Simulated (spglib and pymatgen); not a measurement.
This cell was written in a non-standard basis with a shifted origin.

```yaml
crystal:
  lattice:
    - [5.71022, 5.71022, -9.30045]
    - [0.00000, -11.42043, 18.60090]
    - [0.00000, -11.42043, 0.00000]
  atoms:
    - { symbol: Cs, position: [0.49584, 0.97305, 0.86551] }
    - { symbol: Cs, position: [0.23660, 0.96843, 0.00188] }
    - { symbol: Cs, position: [0.97736, 0.21381, 0.10627] }
    - { symbol: Cs, position: [0.23660, 0.46843, 0.21990] }
    - { symbol: Cs, position: [0.23660, 0.46843, 0.71990] }
    - { symbol: Cs, position: [0.23660, 0.96843, 0.50188] }
    - { symbol: Cs, position: [0.01858, 0.60942, 0.86089] }
    - { symbol: Cs, position: [0.97736, 0.96381, 0.61551] }
    - { symbol: Cs, position: [0.49584, 0.22305, 0.11551] }
    - { symbol: Cs, position: [0.97736, 0.46381, 0.35627] }
    - { symbol: Cs, position: [0.45462, 0.82744, 0.36089] }
    - { symbol: Cs, position: [0.49584, 0.47305, 0.60627] }
    - { symbol: Cs, position: [0.01858, 0.10942, 0.86089] }
    - { symbol: Cs, position: [0.49584, 0.72305, 0.85627] }
    - { symbol: Cs, position: [0.45462, 0.32744, 0.36089] }
    - { symbol: Cs, position: [0.97736, 0.71381, 0.36551] }
    - { symbol: Si, position: [0.55730, 0.29958, 0.74635] }
    - { symbol: Si, position: [0.55730, 0.95798, 0.58795] }
    - { symbol: Si, position: [0.84912, 0.35389, 0.87134] }
    - { symbol: Si, position: [0.91590, 0.13728, 0.47543] }
    - { symbol: Si, position: [0.84912, 0.85389, 0.19204] }
    - { symbol: Si, position: [0.55730, 0.45798, 0.97543] }
    - { symbol: Si, position: [0.62408, 0.24137, 0.69204] }
    - { symbol: Si, position: [0.62408, 0.58297, 0.02974] }
    - { symbol: Si, position: [0.55730, 0.79958, 0.13383] }
    - { symbol: Si, position: [0.62408, 0.74137, 0.37134] }
    - { symbol: Si, position: [0.91590, 0.47888, 0.63383] }
    - { symbol: Si, position: [0.91590, 0.63728, 0.08795] }
    - { symbol: Si, position: [0.91590, 0.97888, 0.24635] }
    - { symbol: Si, position: [0.84912, 0.19549, 0.52974] }
    - { symbol: Si, position: [0.84912, 0.69549, 0.85044] }
    - { symbol: Si, position: [0.62408, 0.08297, 0.35044] }
```

Problem. Find the space group, the conventional cell and the occupied Wyckoff positions.

Solution. Tetragonal, point group 4/mmm, Pearson symbol tI64; the primitive cell holds 32 atoms. Sites, in one of the equivalent choices of origin:

Space group I4₁/acd, origin choice 1 (No. 142); a = 11.4204 Å, b = 11.4204 Å, c = 18.6009 Å, α = 90.00°, β = 90.00°, γ = 90.00°

```
atom  site  symmetry       x       y       z
----  ----  --------  ------  ------  ------
Cs     16e       .2.  0.2500  0.1410  0.1250
Cs     16f       ..2  0.1204  0.1204  0.7500
Si     32g         1  0.0563  0.4103  0.2042
```

Coordinates from mp-866482 of the Materials Project (computed, not measured). Analysis: spglib and pymatgen, 0.01 Å.
